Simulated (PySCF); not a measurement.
Vertical excitations of a molecule C₄H₈O₂ from TDDFT-CAM-B3LYP/def2-SVPD (PySCF), as energy in eV (oscillator strength): 5.90 (0.001), 7.84 (0.018), 8.08 (0.140), 8.51 (0.008), 8.61 (0.000), 8.88 (0.001), 9.05 (0.002), 9.24 (0.007), 9.37 (0.012), 9.44 (0.015). Lowest triplet (TDA): 5.39 eV. Coordinates come from a r2SCAN-D4/def2-SVP optimisation. One conformer was computed; it need not be the lowest.

Identify the compound among the candidates.
A) CCOC(C)=O
B) CC1OCCO1
C) C=COCOC
D) O[C@@H]1CCOC1

A, CCOC(C)=O
